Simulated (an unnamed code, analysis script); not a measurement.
```
! title: Collinear and non-collinear states of TiAu
! method: PBEsol, PAW set soft_1 (files made for PBE); spinors, patterns of moment directions started one by one (and 2 further levels or steps)
! program: the unnamed code and analysis script 1
! settings of one run: cutoff 420 eV, 9×9×9 k-mesh, Fermi-Dirac occupations, smearing width 0.05 eV, patterns started 6
! notes: Without spin–orbit coupling only the angles between moments count. Only the listed patterns were tried. In doubt: the program’s search for lower states was switched off, so a lower magnetic state than those reached may exist.
! lowest state found: ferromagnetic
! mean cosine between nearest magnetic neighbours there: 1.0
! net moment of the lowest state: 3.33 μB a cell
! mean moment in the lowest state: 0.664 μB
CELL_PARAMETERS angstrom
-4.61507 -2.95519 0.00000
4.61507 -2.95519 0.00000
0.00000 2.95519 4.94751
ATOMIC_POSITIONS crystal
Ti 0.78510 0.03510 0.82019
Ti 0.28510 0.53510 0.82019
Ti 0.21490 0.96490 0.17981
Ti 0.71490 0.46490 0.17981
Au 0.28706 0.53706 0.32411
Au 0.78706 0.03706 0.32411
Au 0.21294 0.96294 0.67589
Au 0.71294 0.46294 0.67589
```

Wall times in the study that this comes from, which may hold more runs than are used here (unnamed code, TiAu, 8 atoms, cutoff 420 eV), on shared hosts:

| run | level | k-mesh | hardware | runs | wall time |
| --- | --- | --- | --- | --- | --- |
| SCF (altered settings) | PBEsol, noncollinear | 1×1×1 | 4 threads of Arm Neoverse V1 | 1 | 6.2 s |
| SCF | PBEsol, spin-polarised | 6×6×6 | 2 threads of Arm Neoverse V1 | 1 | 74 s |
| SCF, from a saved state | PBEsol, spin-polarised | 9×9×9 | 4 threads of Arm Neoverse V1 | 1 | 38 s |
| SCF | PBEsol, noncollinear | 9×9×9 | 2 threads of Arm Neoverse V1 | 1 | 11 min |
| SCF | PBEsol, noncollinear | 9×9×9 | 4 threads of Arm Neoverse V1 | 5 | 5.7 to 29 min each |

Each time is that of one step. Some steps read the files of earlier runs, which need not all be listed here.

[Logs and program files are shortened in this print: banners, set-up blocks, solver, clock and traceback lines can be left out without a mark of their own.]

[Logs are printed without paths, hosts, clocks, repeated set-up lines and the standing remarks that a program may print on its own settings, such as how far it seeks lower states.]

[Hosts, paths, dates, database ids (printed as entryN), source tags and the programs' standing remarks are cut or masked in the printed files.]
